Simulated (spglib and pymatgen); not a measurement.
Space group Pna2₁ (No. 33); a = 13.799 Å, b = 7.995 Å, c = 6.618 Å, α = β = γ = 90.00°

```
atom  site  symmetry       x       y       z
----  ----  --------  ------  ------  ------
Cd      4a         1  0.1586  0.0133  0.7956
Ag      4a         1  0.0760  0.2604  0.2850
Ag      4a         1  0.3402  0.0005  0.3040
Ge      4a         1  0.0899  0.7589  0.2883
S       4a         1  0.0607  0.2589  0.6684
S       4a         1  0.1647  0.9895  0.1795
S       4a         1  0.4087  0.2545  0.1247
S       4a         1  0.1647  0.5267  0.1806
```

Question: Generate every atomic position in the conventional cell.

Answer: 32 atoms, in fractional coordinates:

```csv
atom,x,y,z
Cd,0.1586,0.0133,0.7956
Cd,0.3414,0.5133,0.2956
Cd,0.6586,0.4867,0.7956
Cd,0.8414,0.9867,0.2956
Ag,0.0760,0.2604,0.2850
Ag,0.4240,0.7604,0.7850
Ag,0.5760,0.2396,0.2850
Ag,0.9240,0.7396,0.7850
Ag,0.1598,0.5005,0.8040
Ag,0.3402,0.0005,0.3040
Ag,0.6598,0.9995,0.8040
Ag,0.8402,0.4995,0.3040
Ge,0.0899,0.7589,0.2883
Ge,0.4101,0.2589,0.7883
Ge,0.5899,0.7411,0.2883
Ge,0.9101,0.2411,0.7883
S,0.0607,0.2589,0.6684
S,0.4393,0.7589,0.1684
S,0.5607,0.2411,0.6684
S,0.9393,0.7411,0.1684
S,0.1647,0.9895,0.1795
S,0.3353,0.4895,0.6795
S,0.6647,0.5105,0.1795
S,0.8353,0.0105,0.6795
S,0.0913,0.7545,0.6247
S,0.4087,0.2545,0.1247
S,0.5913,0.7455,0.6247
S,0.9087,0.2455,0.1247
S,0.1647,0.5267,0.1806
S,0.3353,0.0267,0.6806
S,0.6647,0.9733,0.1806
S,0.8353,0.4733,0.6806
```

Structure: Materials Project mp-1197203, relaxed with DFT. Analysis: spglib and pymatgen, 0.01 Å.
